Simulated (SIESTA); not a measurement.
Band structure of BAs (P1, 2 atoms in the cell).

```xyz
2
Lattice="0.0000 2.4096 2.4096 2.4096 0.0000 2.4096 2.4096 2.4096 0.0000" Properties=species:S:1:pos:R:3 pbc="T T T"
B      1.1956     1.2119     1.2180
As     0.0092    -0.0071    -0.0132
```

Computed with GGA PBE, numerical atomic orbitals TZP, PseudoDojo PBE standard norm-conserving potentials (rewritten from UPF to PSML) (SIESTA 5.4.2).

Settings: XC.functional = GGA; XC.authors = PBE; potentials = PseudoDojo PBE standard; PAO.BasisSize = TZP; PAO.EnergyShift = 0.01 Ry; MeshCutoff = 400 Ry; kgrid.MonkhorstPack = 9 9 9; OccupationFunction = FD; ElectronicTemperature = 10 K; MaxSCFIterations = 150; SCF.Mixer.Method = Pulay; SCF.Mixer.Weight = 0.2; SCF.Mixer.History = 8; SCF.DM.Tolerance = 1.0E-04.

The starting cell comes from a database of computed structures (which also holds hypothetical and non-ambient phases and stackings), without a prior relaxation at this level. Its atoms were displaced at random from the sites of space group no. 216. Values carry the incompleteness of an atom-centred basis.

Q: Predict the gap along the standard path and the places of the band edges.

A: The gap along the path is 1.22 eV, from Γ to a point between Γ and X; the smallest direct gap on it is 2.96 eV.

Levels in eV from the top of the valence band on the path, bands 6 to 10:
| point | 6 | 7 | 8 | 9 | 10 |
|---|---|---|---|---|---|
| Γ | -15.42 | -0.47 | -0.10 | 0.00 | 2.96 |
| X | -11.48 | -8.70 | -4.33 | -4.28 | 1.50 |
| W | -11.34 | -8.23 | -5.67 | -5.32 | 5.47 |
| K | -11.55 | -8.27 | -6.04 | -3.78 | 2.02 |
| L | -12.75 | -8.88 | -2.23 | -1.92 | 2.49 |
| U | -11.54 | -8.29 | -6.07 | -3.74 | 2.06 |

Higher empty bands are left out: an atom-centred basis made for the valence describes them poorly.
